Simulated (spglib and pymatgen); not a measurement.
Space group I4/mmm (No. 139); a = b = 3.911 Å, c = 13.790 Å, α = β = γ = 90.00°

```json
[
 {"atom": "Rb", "site": "2a", "symmetry": "4/mmm", "x": "0.0000", "y": "0.0000", "z": "0.0000"},
 {"atom": "P", "site": "4e", "symmetry": "4mm", "x": "0.0000", "y": "0.0000", "z": "0.3413"},
 {"atom": "Rh", "site": "4d", "symmetry": "-4m2", "x": "0.0000", "y": "0.5000", "z": "0.2500"}
]
```

Q: List all atoms of the conventional cell.

A: 10 atoms, in fractional coordinates:

| atom | x | y | z |
|---|---|---|---|
| Rb | 0.0000 | 0.0000 | 0.0000 |
| Rb | 0.5000 | 0.5000 | 0.5000 |
| P | 0.0000 | 0.0000 | 0.3413 |
| P | 0.0000 | 0.0000 | 0.6587 |
| P | 0.5000 | 0.5000 | 0.1587 |
| P | 0.5000 | 0.5000 | 0.8413 |
| Rh | 0.0000 | 0.5000 | 0.2500 |
| Rh | 0.0000 | 0.5000 | 0.7500 |
| Rh | 0.5000 | 0.0000 | 0.2500 |
| Rh | 0.5000 | 0.0000 | 0.7500 |

Coordinates from mp-1207113 of the Materials Project (computed, not measured). (spglib and pymatgen; tolerance 0.01 Å.)
